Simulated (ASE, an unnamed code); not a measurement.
One thermal frame of Ti, cell Ti64, first heated far above this temperature, then brought to it [in the CHGNet run: it was liquid; mean temperature 2106 K (target 2100 K); density 4.10 g/cm³, volume +10 % from the start crystal's; mean pressure 0.4 GPa against a target of 0], 2100 K, computed in the unnamed code (plane waves, PAW) at several levels on the same positions and k-sampling (one point, (1/4, 1/4, 1/4)); no spin polarisation or spin-orbit coupling.

The frame comes from MD with CHGNet (ASE). The base level is PBE (cutoff 420 eV), whose static pressure on this k-sampling is -1.8 GPa. On the run's last frame a denser k-mesh moved the forces by 0.018 eV/Å rms, the static pressure by 0.01 GPa and the free energy by 0 meV/atom, which is about how far such values are converged. CHGNet's forces on these frames are only 0.76 times the DFT ones, so the atoms are displaced more than DFT's own dynamics would at this temperature. That check is the base level's. Differences between levels on one k-sampling err less than the absolute values. Cutoffs of the other levels: 500 eV for r2SCAN, the files' default (420 eV for most) otherwise. Volume per atom 19.41 Å³.

```csv
level,static pressure less the base's (GPa),rms force change from the base (eV/Å),cost
PBE,0,0,(base)
r2SCAN,___,___,around 6 core-minutes (rough)
PBEsol,___,___,around 100 core-seconds (rough)
LDA,___,0.19,about 90 core-seconds (a rough figure)
```

Problem. What belongs in the gaps?

Solution. 
- r2SCAN, static pressure less the base's (GPa): -1.3
- r2SCAN, rms force change from the base (eV/Å): 0.06
- PBEsol, static pressure less the base's (GPa): -3.7
- PBEsol, rms force change from the base (eV/Å): 0.08
- LDA, static pressure less the base's (GPa): -7.2

The unnamed code is an electronic-structure program.
